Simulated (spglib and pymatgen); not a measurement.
Space group Cmcm (No. 63); a = 3.7351 Å, b = 10.5073 Å, c = 4.5550 Å, α = β = γ = 90.00°

| atom | site | symmetry | x | y | z |
|---|---|---|---|---|---|
| Y | 4c | m2m | 0.0000 | 0.1370 | 0.7500 |
| Pd | 4c | m2m | 0.0000 | 0.5852 | 0.2500 |

Question: List all atoms of the conventional cell.

Answer: 8 atoms, in fractional coordinates:

```
atom       x       y       z
----  ------  ------  ------
Y     0.0000  0.1370  0.7500
Y     0.0000  0.8630  0.2500
Y     0.5000  0.3630  0.2500
Y     0.5000  0.6370  0.7500
Pd    0.0000  0.4148  0.7500
Pd    0.0000  0.5852  0.2500
Pd    0.5000  0.0852  0.2500
Pd    0.5000  0.9148  0.7500
```

Coordinates from mp-1066136 of the Materials Project (computed, not measured). Worked out with spglib and pymatgen to 0.01 Å.
